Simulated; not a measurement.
# Direct or indirect: MgIBr sheet (P3m1)

```
CELL_PARAMETERS angstrom
4.05800 0.00000 0.00000
2.02900 3.51433 0.00000
0.00000 0.00000 30.27410
ATOMIC_POSITIONS crystal
I 0.33333 0.33333 0.37070
Br 0.00000 0.00000 0.26601
Mg 0.66667 0.66667 0.31365
```

Method: PBE, independent particles, without spin-orbit coupling, line width 0.15 eV (Gaussian). The band structure gives a fundamental gap of 3.56 eV. The spectrum of vertical transitions near the edge:

| E (eV) | absorbance (%), E ∥ xy |
| --- | --- |
| 3.12 | 0.00 |
| 3.24 | 0.00 |
| 3.36 | 0.02 |
| 3.48 | 0.15 |
| 3.60 | 0.44 |
| 3.72 | 0.62 |
| 3.84 | 0.64 |
| 3.96 | 0.61 |
| 4.08 | 0.58 |
| 4.20 | 0.58 |
| 4.32 | 0.73 |
| 4.44 | 1.43 |
| 4.56 | 2.50 |
| 4.68 | 3.14 |
| 4.80 | 3.66 |
| 4.92 | 4.25 |

Q: Is the gap direct or indirect, and about where do vertical transitions set in?

A: Direct: the band path has its least direct gap at the fundamental one, 3.56 eV, and the curves rise from there. Lines are broadened by 0.15 eV, which spreads the edge.

Cells made by substitution are models, which may or may not match a known phase.

What the underlying runs cost (PBE, MgIBr, 3 atoms, k-mesh 6×6×1, cutoff 420 eV), all on 4 threads of AMD EPYC 9R45 (Zen 5), shared host:

| run | dense mesh | wall time |
| --- | --- | --- |
| cell relaxation | – | 4.5 s |
| SCF and bands | – | 3.3 s |
| SCF and optical response | 18×18×1 | 33 s |

[Logs are printed without paths, hosts, clocks, repeated set-up lines and the standing remarks that a program may print on its own settings, such as how far it seeks lower states.]
